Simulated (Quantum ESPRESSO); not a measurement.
Quantum ESPRESSO run on CsI (P1, 2 atoms in the cell): self-consistent single point.

Level of theory: PBE, PseudoDojo standard norm-conserving (PBE) pseudopotentials (plane waves; Quantum ESPRESSO).

The change in words: lattice scaled by 0.98. Reference geometry:
```xyz
2
Lattice="4.6652 0.0000 0.0000 0.0000 4.6652 0.0000 0.0000 0.0000 4.6652" Properties=species:S:1:pos:R:3 pbc="T T T"
Cs    -0.0101    -0.0171    -0.0014
I      2.3427     2.3497     2.3340
```

Reference input (self-consistent single point, DFT, PBE, plane waves, PseudoDojo standard norm-conserving (PBE) pseudopotentials): ecutwfc = 70 Ry; occupations = smearing; smearing = fd; degauss = 0.0036749 Ry; potentials = {Cs: Cs.upf, I: I.upf}; K_POINTS = automatic 5 5 5 0 0 0; conv_thr = 1e-10 Ry. This run's input differs from it in these lines:

```diff
@@ -29,5 +29,5 @@
 CELL_PARAMETERS {angstrom}
-   4.6652100000     0.0000000000     0.0000000000
-   0.0000000000     4.6652100000     0.0000000000
-   0.0000000000     0.0000000000     4.6652100000
+   4.5719060000     0.0000000000     0.0000000000
+   0.0000000000     4.5719060000     0.0000000000
+   0.0000000000     0.0000000000     4.5719060000
```

Log, with long lists cut:

```
     Self-consistent Calculation

     iteration #  1     ecut=    70.00 Ry     beta= 0.70

---- Real-time Memory Report at c_bands before calling an iterative solver
           136 MiB given to the printing process from OS
           109 MiB allocation reported by mallinfo(arena+hblkhd)
------------------

     Threshold (ethr) on eigenvalues was too large:
     Diagonalizing with lowered threshold

---- Real-time Memory Report at c_bands before calling an iterative solver
           142 MiB given to the printing process from OS
           109 MiB allocation reported by mallinfo(arena+hblkhd)
------------------

   [... lines left out ...]

---- Real-time Memory Report at c_bands before calling an iterative solver
           162 MiB given to the printing process from OS
           134 MiB allocation reported by mallinfo(arena+hblkhd)
------------------

     total energy              =     -72.85490829 Ry
     estimated scf accuracy    <          5.2E-10 Ry

     iteration #  9     ecut=    70.00 Ry     beta= 0.70

---- Real-time Memory Report at c_bands before calling an iterative solver
           164 MiB given to the printing process from OS
           135 MiB allocation reported by mallinfo(arena+hblkhd)
------------------
     End of self-consistent calculation

     the Fermi energy is     5.9349 ev

!    total energy              =     -72.85490829 Ry
     estimated scf accuracy    <          6.8E-12 Ry
     smearing contrib. (-TS)   =      -0.00000000 Ry
     internal energy E=F+TS    =     -72.85490829 Ry

     convergence has been achieved in   9 iterations

     Forces acting on atoms (cartesian axes, Ry/au):

     atom    1 type  1   force =     0.00058572    0.00099072    0.00008044
     atom    2 type  2   force =    -0.00058572   -0.00099072   -0.00008044

     Total force =     0.001632     Total SCF correction =     0.000001

          total   stress  (Ry/bohr**3)                   (kbar)     P=        6.92
   0.00004706   0.00000031   0.00000003            6.92        0.05        0.00
   0.00000031   0.00004698   0.00000004            0.05        6.91        0.01
   0.00000003   0.00000004   0.00004711            0.00        0.01        6.93

   JOB DONE.
```

The run converged in 9 iterations. Against the reference run the free energy rises by 6.1 meV/atom, the pressure goes from 0.00 to 0.69 GPa, the largest force goes from 0.021 to 0.030 eV/Å and the gap on the mesh goes from 3.721 to 3.915 eV.

The starting cell comes from a database of computed structures (which also holds hypothetical and non-ambient phases and stackings), without a prior relaxation at this level. Its atoms were displaced at random from the sites of space group no. 221. For this run, on top of that: lattice scaled by 0.98. Spin-orbit coupling is off.

Cost on one core of a shared machine: roughly 90 s.
